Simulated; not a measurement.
Gas-phase reaction (SMILES): C1CCCSCC1 → [CH]1CCCSCC1 + H atom; the C-H bond at the site shown breaks (other sites are not compared here).

Geometries: B3LYP-D3(BJ)/def2-TZVP minima from the program, one conformer each, not searched for the lowest. Cores are frozen in the correlated levels unless marked. Open shells are spin-unrestricted. No spin-orbit coupling. No relativistic terms. CBS marks a two-point X^-3 extrapolation of the correlation energy; Hartree-Fock from the larger set. The bracket is a focal-point correction in the basis named. Thermal terms are rigid-rotor harmonic-oscillator values from B3LYP-D3(BJ) frequencies at 298.15 K and 1 atm. 1 Eh = 627.5095 kcal/mol. Atoms have translation alone.

```tsv
species	E, RI-MP2/CBS(cc-pV(T+d)Z,cc-pV(Q+d)Z)+[CCSD(T)-MP2]/cc-pV(T+d)Z (Eh)	E, PBE-D3(BJ)/def2-TZVPD (unnamed code + dftd3) (Eh)	H - E (Eh)
C1CCCSCC1	-633.32034	-633.66801	0.17950
[CH]1CCCSCC1	-632.65333	-633.01080	0.16494
H atom	-0.49995	-0.49962	0.00236
```

Problem. Work out ΔE and ΔH at 298.15 K at the first level, then ΔH at the second.

Solution. 
1. ΔE = [(-632.65333) + (-0.49995)] - [(-633.32034)] = 0.16706 Eh = 104.8 kcal/mol at RI-MP2/CBS(cc-pV(T+d)Z,cc-pV(Q+d)Z)+[CCSD(T)-MP2]/cc-pV(T+d)Z.
2. The terms H - E add up to -0.01220 Eh, so ΔH = (0.16706 + (-0.01220))×627.5095 = 97.2 kcal/mol.
3. At PBE-D3(BJ)/def2-TZVPD the same steps give ΔE = 98.9 and ΔH = 91.2 kcal/mol, a shift of -6.0 from the first level.
4. These values are not checked against measurement here, since the tables used lack a sound gas-phase enthalpy of formation for at least one species.
